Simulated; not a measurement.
terbium atom (Tb), sextet (typed; the unrestricted solution is spin-contaminated) (core potentials on Tb); R2SCAN/def2-SV(P).

Input for the program:
Input for the program:
```yaml
crystal:
  periodic: [false, false, false]
  atoms:
    - {symbol: Tb, position_ang: [0.00000000, 0.00000000, 0.00000000]}
basis:
  gaussian:
    orbitals: def2-SV_P_.json
hamiltonian:
  xc: r2scan
magnetization: {spin_polarized: true, initial_magnetization: 5}
```
The basis file holds def2-SV(P) in the JSON format of the Basis Set Exchange.

What the program printed (banner, timings and long lists left out):

```
Functional definition: r2SCAN
basis functions trapped inside cores are left out: 1
702 factors; their error is unknown
mean field evaluation 1: about -22398.2833 eV, gradient 2.6e1 eV
mean field evaluation 2: about -22208.0720 eV, gradient 2.7e2 eV
mean field evaluation 4: about -22400.5312 eV, gradient 2.1e1 eV
mean field evaluation 8: about -22365.5483 eV, gradient 1.3e2 eV
mean field evaluation 16: about -22402.3204 eV, gradient 1.2e-1 eV
mean field evaluation 32: about -22402.3279 eV, gradient 2.3e-3 eV
mean field evaluation 64: about -22402.3197 eV, gradient 4.0e-6 eV
mean field evaluation 96: about -22402.2487 eV, gradient 6.8e-1 eV
mean field evaluation 128: about -22402.3279 eV, gradient 5.2e-2 eV
mean field evaluation 160: about -22402.3279 eV, gradient 4.9e-2 eV
mean field evaluation 192: about -22402.3112 eV, gradient 3.5e-6 eV
mean field evaluation 224: about -22402.3265 eV, gradient 6.8e-1 eV
mean field -22402.32790118 eV, -823.2703655251 hartree, gradient 2.8e-6 eV, S^2 8.882858; 8 other end points of the search recorded, 0 dependent functions left out
reference -22402.32794028 eV, -823.2703669622 hartree; 21, 16 occupied and 47, 52 virtual orbitals, 702 factors
Total energy: -22402.32794028 eV, -823.2703669622 hartree
```
